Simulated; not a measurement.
Input for the program: R-B2PLYP/def2-TZVPPD on PH3 (SMILES P). Files ending in .json are basis or fitting sets from the Basis Set Exchange.

Input for the program:
```yaml
crystal:
  periodic: [false, false, false]
  atoms:
    - {symbol: P, position_ang: [-0.02085188, -0.23213060, 0.45187496]}
    - {symbol: H, position_ang: [0.04990903, -0.33485488, -0.96146036]}
    - {symbol: H, position_ang: [-1.43401755, -0.15796608, 0.48059110]}
    - {symbol: H, position_ang: [0.15194675, 1.17264521, 0.46321090]}
basis:
  gaussian:
    orbitals: def2-TZVPPD.json
hamiltonian:
  xc: {name: B2PLYP}
magnetization: {spin_polarized: false}
correlation: {electrons: outside_noble_gas}
scf: {lower_state_search: off}
```

The log:

```
WARN dft: RAYON_NUM_THREADS=1 ignored (pool sized by the plan → 1); use --threads N
Functional definition: B2PLYP
these checks for a lower state are left out or cut short: stability, starts, cluster_reference, orbital_swaps, neighbouring_geometries, increment
integrals: 0.05 GiB planned
541 factors; integrals over basis functions are off by at most 1.1e-3 eV
mean field: 0.23 GiB planned
mean field evaluation 1: about -9332.2955 eV, gradient 8.5e0 eV
mean field evaluation 2: about -9332.2957 eV, gradient 8.5e0 eV
mean field evaluation 4: about -9332.5718 eV, gradient 6.5e-1 eV
mean field evaluation 8: about -9332.5739 eV, gradient 7.9e-3 eV
mean field -9332.57387455 eV, -342.9657640439 hartree, gradient 2.5e-6 eV, S^2 0.000000; 0 other end points of the search recorded, 0 dependent functions left out
5 core orbitals not correlated
reference -9332.57399894 eV, -342.9657686151 hartree; 4, 4 occupied and 90, 90 virtual orbitals, 541 factors
second order -5.74027492 eV of doubles, -0.00000000 eV of singles
Total energy: -9334.12387317 eV, -343.0227254425 hartree
Checks for a lower state left out: stability, starts, cluster_reference, orbital_swaps, neighbouring_geometries, increment
```

Self-consistency was reached.

Cost: about 0.8 core-seconds (a rough figure).
